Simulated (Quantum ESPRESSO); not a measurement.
## Electric field gradients in Cs2CaCl4

```
CELL_PARAMETERS angstrom
     -2.69582     2.69582     8.65517
      2.69582    -2.69582     8.65517
      2.69582     2.69582    -8.65517
ATOMIC_POSITIONS crystal
  Cs 0.35648 0.35648 0.00000
  Cs 0.64352 0.64352 0.00000
  Ca 0.00000 0.00000 0.00000
  Cl 0.15765 0.15765 0.00000
  Cl 0.84235 0.84235 0.00000
  Cl 0.50000 0.00000 0.50000
  Cl 0.00000 0.50000 0.50000
```
The cell comes from the Materials Project (a computed structure). It is Cs2CaCl4 in I4/mmm; whether this form has been observed was not checked. Stability against distortions was not tested.

Convention: |Vzz| is the largest principal value, η_Q = (Vxx − Vyy)/Vzz, |C_Q| = |eQVzz/h|. Cores are frozen. Against all-electron runs on small test molecules, this scheme's |Vzz| missed by −3 to −9 % on Cl. Cs, Ca had no test against all-electron runs. Spin–orbit coupling is left out, a limit on Cs.

Quadrupole moments taken as inputs (sizes, barn, from the tables of PySCF and pymatgen): ¹³³Cs 0.00343, ⁴³Ca 0.0408, ³⁵Cl 0.0817.

### Question
What do the calculations give at each independent site (field gradients by PBE PAW (JTH datasets; density from pw.x of a modified build of Quantum ESPRESSO, gradients reconstructed from it by a script), 25 Ha, k-mesh 6×6×6 through Γ)?

### Answer
```tsv
site	site symmetry	Vzz (a.u.)	η_Q	∣C_Q∣ (MHz)
Cs (atoms 1, 2)	4mm	-0.195	0.00	0.16 (¹³³Cs)
Ca (atom 3)	4/mmm	-0.070	0.00	0.67 (⁴³Ca)
Cl1 (atoms 4, 5)	4mm	0.189	0.00	3.62 (³⁵Cl)
Cl2 (atoms 6, 7)	mmm	0.358	0.29	6.86 (³⁵Cl)
```
